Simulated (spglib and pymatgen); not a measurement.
Sc$_{2}$Al structure problem

A powder of Sc$_{2}$Al is hexagonal.

Simulated powder pattern, Co Kα, λ = 1.79026 Å (kinematic, ideal powder, no thermal factors, no anomalous dispersion; the 18 strongest lines at most, above 1 %, up to 2θ = 90°):

```json
[
 {"2θ (°)": "24.39", "I/Imax (%)": "2.6"},
 {"2θ (°)": "29.71", "I/Imax (%)": "9.6"},
 {"2θ (°)": "33.78", "I/Imax (%)": "3.5"},
 {"2θ (°)": "42.11", "I/Imax (%)": "100"},
 {"2θ (°)": "42.93", "I/Imax (%)": "99"},
 {"2θ (°)": "53.08", "I/Imax (%)": "1.7"},
 {"2θ (°)": "55.71", "I/Imax (%)": "5.0"},
 {"2θ (°)": "57.94", "I/Imax (%)": "1.2"},
 {"2θ (°)": "61.70", "I/Imax (%)": "30"},
 {"2θ (°)": "70.55", "I/Imax (%)": "1.2"},
 {"2θ (°)": "71.06", "I/Imax (%)": "6.8"},
 {"2θ (°)": "78.09", "I/Imax (%)": "30"},
 {"2θ (°)": "78.66", "I/Imax (%)": "15"},
 {"2θ (°)": "86.74", "I/Imax (%)": "24"},
 {"2θ (°)": "88.41", "I/Imax (%)": "1.4"}
]
```

**Question.** Assign Miller indices and find the cell.

**Answer.** Centring P, a = 4.893 Å, b = 4.893 Å, c = 6.161 Å, α = 90.00°, β = 90.00°, γ = 120.00°. Lines: 24.39° (1 0 -1 0), 29.71° (1 0 -1 1), 33.78° (0002), 42.11° (1 0 -1 2), 42.93° (1 1 -2 0), 53.08° (2 0 -2 1), 55.71° (1 1 -2 2), 57.94° (1 0 -1 3), 61.70° (2 0 -2 2), 70.55° (2 1 -3 1), 71.06° (0004), 78.09° (2 1 -3 2), 78.66° (3 0 -3 0), 86.74° (1 1 -2 4), 88.41° (3 0 -3 2). The structure behind the pattern has space group P6₃/mmc (No. 194); the lines alone need not fix it.

Structure: Materials Project mp-11220, relaxed with DFT. By spglib and pymatgen, symprec 0.01 Å.
